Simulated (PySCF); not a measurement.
Bonds broken one at a time in the series silaethenyl-X. Isolated molecules, 0 K electronic values unless said otherwise. One relaxed conformer stands for each flexible species; it need not be the lowest. Strings in code marks are SMILES.

Method: ωB97X-D3(BJ)/def2-TZVP // PBE0-D3(BJ)/def2-TZVP in PySCF. 

```tsv
species	dipole moment (D)
whole molecule (`C=[SiH2]`)	0.92
radical fragment (`[CH2][SiH]=C` (H–C–Si–C torsion 180°))	–
radical fragment (`C[CH]C`)	0.22
radical fragment (`C=[SiH][CH]C` (C–Si–C–C torsion 0°))	–
radical fragment (`C[O]`)	2.04
whole molecule (`C=[SiH]N(C)C` (C–Si–N–C torsion 0°))	–
whole molecule (`C([SiH]=C)=O` (C–Si–C–O torsion 0°))	–
whole molecule (`C=[SiH]C(=O)O` (C–Si–C–O torsion 0°, Si–C–O–H torsion -180°))	–
radical fragment (`[SiH3]`)	___
radical fragment (`[SH]`)	0.91
whole molecule (`C(#C)[SiH]=C`)	1.49
radical fragment (`[C]#C`)	0.80
```

Complete the blanks.


- radical fragment (`[SiH3]`), dipole moment (D): 0.02
